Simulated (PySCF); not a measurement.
Computed IR spectrum (relative IR intensity) of a molecule C₄H₈Si. The structure is a stationary point at PBE-D3(BJ)/def2-SVP. Other conformers were not sampled. Calculation: PBE-D3(BJ)/def2-SVP in PySCF. Frequencies are harmonic and unscaled.

Lines under 2 % of the strongest are left out, and lines within 2 cm⁻¹ are merged.

ν (cm⁻¹): 509 (w), 579 (w), 655 (w), 701 (w), 824 (vs), 896 (m), 942 (m), 978 (w), 1004 (vw), 1008 (vw), 1370 (w), 1618 (vw), 2140 (m), 2148 (m), 3045 (w), 3062 (vw), 3138 (w) (against the strongest line: vs over 80 %, s over 45 %, m over 15 %, w over 4 %, vw less)

Task: Identify the compound among the candidates.
A) C[C@@H]1C=C[SiH2]1
B) CC1=CC[SiH2]1
C) C=C[SiH2]C=C
D) C=C/C=C/[SiH3]

Result: C, C=C[SiH2]C=C
